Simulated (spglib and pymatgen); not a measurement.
```cif
data_Cr2O12Te2Tm2
_chemical_formula_sum 'Tm2 Cr2 Te2 O12'
_space_group_name_H-M_alt 'P-31c'
_space_group_IT_number 163
_space_group_name_Hall '-P 3 2c'
_cell_length_a 5.17420
_cell_length_b 5.17420
_cell_length_c 9.65200
_cell_angle_alpha 90.000
_cell_angle_beta 90.000
_cell_angle_gamma 120.000
loop_
_atom_site_label
_atom_site_type_symbol
_atom_site_symmetry_multiplicity
_atom_site_Wyckoff_symbol
_atom_site_fract_x
_atom_site_fract_y
_atom_site_fract_z
_atom_site_occupancy
Tm1 Tm 2 b 0.00000 0.00000 0.00000 1
Cr1 Cr 2 c 0.33333 0.66667 0.25000 1
Te1 Te 2 d 0.66667 0.33333 0.25000 1
O1 O 12 i 0.36193 0.01022 0.36199 1
```

Q: Treat the ions as point charges Tm +3, Cr +3, Te +6, O -2: what are the Madelung potentials and the lattice sum per formula unit?

A: Ewald energy -427.75 eV per TmCrTeO6 (-41272 kJ/mol). Potentials: Tm (2b) -32.70 V, Cr (2c) -33.97 V, Te (2d) -58.49 V, O (12i) 25.38 V (zero of potential: the cell average). This is the point-charge term alone, without repulsion, polarisation or covalency.

The structure is the DFT-relaxed one (GGA, GGA+U or r2SCAN) of Materials Project entry mp-1105987. Analysis: spglib and pymatgen, 0.01 Å.
